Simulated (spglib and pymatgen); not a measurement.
**La3Co structure problem**

The cell below is in an arbitrary setting: basis, origin, orientation and order of atoms are not standard.

```
CELL_PARAMETERS angstrom
      0.00000    10.03790    -6.77715
      7.03737     0.00000     6.77715
      7.03737   -10.03790     6.77715
ATOMIC_POSITIONS crystal
  Co 0.75097 0.02370 0.80874
  Co 0.85317 0.42150 0.91094
  Co 0.00993 0.02370 0.56770
  Co 0.11213 0.42150 0.66990
  La 0.95717 0.48122 0.33417
  La 0.25023 0.11968 0.48877
  La 0.22353 0.60424 0.78130
  La 0.63957 0.84096 0.69734
  La 0.95717 0.11968 0.69571
  La 0.61287 0.32552 0.98987
  La 0.61287 0.96398 0.35141
  La 0.25023 0.48122 0.12723
  La 0.48681 0.84096 0.04458
  La 0.90593 0.96398 0.14447
  La 0.90593 0.32552 0.78293
  La 0.37629 0.60424 0.43406
```

Problem. Reduce this cell to its standard setting and name the space group.

Solution. Orthorhombic, point group mmm, Pearson symbol oP16; the primitive cell holds 16 atoms. Sites, in one of the equivalent choices of origin:

Space group Pnma (No. 62); a = 7.0374 Å, b = 10.0379 Å, c = 6.7771 Å, α = β = γ = 90.00°

```json
[
 {"atom": "La", "site": "8d", "symmetry": "1", "x": "0.1465", "y": "0.0692", "z": "0.6722"},
 {"atom": "La", "site": "4c", "symmetry": ".m.", "x": "0.0764", "y": "0.2500", "z": "0.1316"},
 {"atom": "Co", "site": "4c", "symmetry": ".m.", "x": "0.1295", "y": "0.7500", "z": "0.4489"}
]
```

Coordinates from mp-640095 of the Materials Project (computed, not measured). Analysis: spglib and pymatgen, 0.01 Å.
